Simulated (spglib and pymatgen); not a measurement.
The cell below is in an arbitrary setting: basis, origin, orientation and order of atoms are not standard.

```
SmFeP
1.0
    3.22329     1.14404     1.70996
    4.58146    -2.42644     1.53860
    4.86675     6.17475    -4.75376
Fe P Sm
2 2 2
Direct
  0.57890   0.75230   0.30982
  0.57890   0.25230   0.30982
  0.76012   0.91169   0.46921
  0.39768   0.09291   0.15043
  0.70158   0.44096   0.99848
  0.45622   0.56364   0.62116
```

Problem. Find the space group, the conventional cell and the occupied Wyckoff positions.

Solution. Tetragonal, point group 4/mmm, Pearson symbol tP6; the primitive cell holds 6 atoms. Sites, in one of the equivalent choices of origin:

Space group P4/nmm, origin choice 1 (No. 129); a = b = 3.824 Å, c = 7.427 Å, α = β = γ = 90.00°

```
atom  site  symmetry       x       y       z
----  ----  --------  ------  ------  ------
Sm      2c       4mm  0.0000  0.5000  0.3113
Fe      2a      -4m2  0.0000  0.0000  0.0000
P       2c       4mm  0.5000  0.0000  0.1594
```

The structure is the DFT-relaxed one (GGA, GGA+U or r2SCAN) of Materials Project entry mp-978695. (spglib and pymatgen; tolerance 0.01 Å.)
